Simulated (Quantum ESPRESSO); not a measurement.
**Quick settings and what they miss: Cu₃Ge (P1, 8 atoms in the cell)**

Self-consistent single point.

```yaml
crystal:
  lattice:
    - [4.17077, 0.00000, 0.00000]
    - [0.00000, 5.21103, 0.00000]
    - [0.00000, 0.00000, 4.54116]
  atoms:
    - { symbol: Cu, position: [0.99944, 0.50416, 0.16547] }
    - { symbol: Cu, position: [0.49894, 0.00543, 0.84125] }
    - { symbol: Cu, position: [0.49736, 0.24783, 0.33344] }
    - { symbol: Cu, position: [0.50008, 0.75074, 0.32972] }
    - { symbol: Cu, position: [0.99660, 0.25324, 0.67383] }
    - { symbol: Cu, position: [0.99929, 0.74038, 0.65875] }
    - { symbol: Ge, position: [0.49782, 0.50452, 0.82392] }
    - { symbol: Ge, position: [0.01046, 0.99369, 0.17363] }
```

Level of theory: PBEsol, PSlibrary PAW (PBE) pseudopotentials (plane waves; Quantum ESPRESSO 7.5).

Base settings: ecutwfc = 50 Ry; ecutrho = 300 Ry; occupations = smearing; smearing = fermi-dirac; degauss = 0.0036749 Ry; input_dft = pbesol; potentials = {Cu: Cu.pbe-dn-kjpaw_psl.1.0.0.UPF, Ge: Ge.pbe-n-kjpaw_psl.1.0.0.UPF}; K_POINTS = automatic 4 3 4 0 0 0; conv_thr = 1e-11 Ry; mixing_beta = 0.3.

Tight run (finer mesh or higher cutoff; not a proven limit): ecutwfc: 50 Ry → 70 Ry; ecutrho: 300 Ry → 420 Ry; conv_thr: 1e-11 Ry → 7.3e-11 Ry; K_POINTS: automatic 4 3 4 0 0 0 → automatic 6 5 6 0 0 0. It gave Fermi level (on the code's own zero) 12.56 eV; pressure -0.63 GPa; largest force (vector length) 0.500 eV/Å.

Quick runs, as changes from the base:
- A: ecutwfc: 50 Ry → 30 Ry; ecutrho: 300 Ry → 180 Ry; smearing: fermi-dirac → marzari-vanderbilt; degauss: 0.0036749 Ry → 0.0147 Ry; K_POINTS: automatic 4 3 4 0 0 0 → automatic 3 3 3 1 1 1
- B: ecutwfc: 50 Ry → 35 Ry; ecutrho: 300 Ry → 210 Ry; degauss: 0.0036749 Ry → 0.019992 Ry; conv_thr: 1e-11 Ry → 7.3e-05 Ry; K_POINTS: automatic 4 3 4 0 0 0 → automatic 4 4 4 0 0 0
- C: ecutwfc: 50 Ry → 25 Ry; ecutrho: 300 Ry → 150 Ry; K_POINTS: automatic 4 3 4 0 0 0 → automatic 4 4 4 0 0 0
- D: ecutwfc: 50 Ry → 33 Ry; ecutrho: 300 Ry → 198 Ry; input_dft: pbesol → default; pseudopotentials: {Cu: Cu.pbe-dn-kjpaw_psl.1.0.0.UPF, Ge: Ge.pbe-n-kjpaw_psl.1.0.0.UPF} → {Cu: Cu.pz-dn-kjpaw_psl.1.0.0.UPF, Ge: Ge.pz-n-kjpaw_psl.1.0.0.UPF}; K_POINTS: automatic 4 3 4 0 0 0 → automatic 1 1 1 0 0 0 [LDA (PZ)]
- E: ecutwfc: 50 Ry → 40 Ry; ecutrho: 300 Ry → 240 Ry; degauss: 0.0036749 Ry → 0.0147 Ry; conv_thr: 1e-11 Ry → 7.3e-05 Ry; K_POINTS: automatic 4 3 4 0 0 0 → automatic 2 2 2 1 1 1

Energies are extrapolated to zero smearing width, which holds to low order in the width alone (under cold and Methfessel-Paxton smearing the free energy itself is taken).

Dashes: pressure of B, E, not trusted under this conv_thr with d or f elements; energy of D, another energy zero; time of D, under 30 s.

† marks runs with another functional, U, potentials or spin treatment: their distance from the tight run is not a convergence error alone.

The count of work is k-points × plane waves × bands × iterations; it is no time. Core times come from one kind of shared machine and are given to one figure; runs under 30 s give none.

The starting cell comes from a database of computed structures (which also holds hypothetical and non-ambient phases and stackings), without a prior relaxation at this level. Its atoms were displaced at random from the sites of space group no. 59. Spin polarisation is off. Without a gap this mesh is coarse (it stands for a supercell whose shortest vector is 16 Å).

```csv
run,energy less tight (meV/atom),pressure less tight (GPa),largest miss in a force vector (eV/Å),count of work / tight,core time / tight (rough)
A,176.4,-16.13,0.130,0.048,0.07
B,56.2,–,0.062,0.078,0.1
C,1224.7,-98.82,0.168,0.089,0.1
D†,–,-0.48,1.664,0.0039,–
E,91.1,–,0.126,0.0094,0.04
```

Among the runs at the tight run's level, the energy misses run from 56.2 to 1224.7 meV/atom.
